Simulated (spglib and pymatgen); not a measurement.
**Li2Nd2Si3 in Cmcm**

Space group Cmcm (No. 63); a = 4.4175 Å, b = 18.5050 Å, c = 6.8121 Å, α = β = γ = 90.00°

```
atom  site  symmetry       x       y       z
----  ----  --------  ------  ------  ------
Li      8f       m..  0.0000  0.1888  0.5596
Nd      4c       m2m  0.0000  0.6585  0.2500
Nd      4c       m2m  0.0000  0.4477  0.2500
Si      4c       m2m  0.0000  0.2803  0.2500
Si      8f       m..  0.0000  0.0575  0.0758
```

The cell is strained by +2 % along [010]; perpendicular directions and fractional coordinates are kept.

Task: Which space group has the crystal after this change?

Result: Orthorhombic, point group mmm (order 8, from 8), Pearson symbol oS28. Sites in one of the equivalent settings:

Space group Cmcm (No. 63); a = 4.4175 Å, b = 18.8751 Å, c = 6.8121 Å, α = β = γ = 90.00°

| atom | site | symmetry | x | y | z |
|---|---|---|---|---|---|
| Li | 8f | m.. | 0.0000 | 0.1888 | 0.5596 |
| Nd | 4c | m2m | 0.0000 | 0.6585 | 0.2500 |
| Nd | 4c | m2m | 0.0000 | 0.4477 | 0.2500 |
| Si | 4c | m2m | 0.0000 | 0.2803 | 0.2500 |
| Si | 8f | m.. | 0.0000 | 0.0575 | 0.0758 |

The structure is the DFT-relaxed one (GGA, GGA+U or r2SCAN) of Materials Project entry mp-571109. By spglib and pymatgen, symprec 0.01 Å.
